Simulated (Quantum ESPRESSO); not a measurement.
```yaml
crystal:
  lattice:
    - [0.00000, 5.99017, 5.99017]
    - [5.99017, 0.00000, 5.99017]
    - [5.99017, 5.99017, 0.00000]
  atoms:
    - { symbol: Cs, position: [0.75000, 0.75000, 0.75000] }
    - { symbol: Cs, position: [0.25000, 0.25000, 0.25000] }
    - { symbol: Li, position: [0.50000, 0.50000, 0.50000] }
    - { symbol: Y, position: [0.00000, 0.00000, 0.00000] }
    - { symbol: I, position: [0.74862, 0.25138, 0.25138] }
    - { symbol: I, position: [0.25138, 0.74862, 0.74862] }
    - { symbol: I, position: [0.25138, 0.74862, 0.25138] }
    - { symbol: I, position: [0.74862, 0.25138, 0.74862] }
    - { symbol: I, position: [0.25138, 0.25138, 0.74862] }
    - { symbol: I, position: [0.74862, 0.74862, 0.25138] }
```
Geometry: a computed entry of the Materials Project; it was not checked against measured cells. It is Cs2LiYI6 in Fm-3m; whether this form has been observed was not checked. Stability against distortions was not tested. The run has no spin polarisation.

A lattice sum over point charges, one formal value an element (Cs +1, Li +1, Y +3, I -1), with no Sternheimer factor, costs far less than a self-consistent run. Taken along the main axis of each site's self-consistent tensor, it gives:

| site | V along that axis, point charges (a.u.) |
|---|---|
| I (atoms 5, 6, 7, 8, 9, 10) | 0.029 |

**Question.** How do the values of PBE PAW (JTH datasets; density from pw.x of a modified build of Quantum ESPRESSO, gradients reconstructed from it by a script) compare?

**Answer.** 
```csv
site,"Vzz, PAW (a.u.)",PAW over point charges
I,1.931,66
```
  Cores are frozen. I had no test against all-electron runs. Spin–orbit coupling is left out, a limit on I.
